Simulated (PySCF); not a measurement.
Gas-phase reaction: SiO + H2O2 → H2SiO + 2 O

Method: PySCF energies plus ideal-gas RRHO corrections (1 bar). † marks an energy on the PBE0/def2-TZVP geometry and frequencies; other levels use their own. 6-31G* has spherical d functions here. Open shells (unrestricted): O (multiplicity 3); the rest are closed-shell singlets. Spin-orbit splitting is ignored; it lowers the true energy and changes the entropy of O. B3LYP is the form with VWN-RPA correlation. H2SiO: computed as isolated molecules; such fragments, hydroxides, amides, oligomers or adducts are transient or little studied in the gas.

PBE0/def2-TZVP gives ΔH°(298 K) = 599 kJ.

What do B3LYP/6-31G*, ωB97X-V/def2-TZVP†, BLYP/def2-TZVP† give?

B3LYP/6-31G*: 589 kJ; ωB97X-V/def2-TZVP†: 607 kJ; BLYP/def2-TZVP†: 654 kJ. For scale, ΔH°(298 K) is 599 kJ at this level, 627 kJ at ωB97M-V/def2-TZVP†, and runs from 130 to 1193 kJ over the 20 levels computed († marks an energy on the PBE0/def2-TZVP geometry).
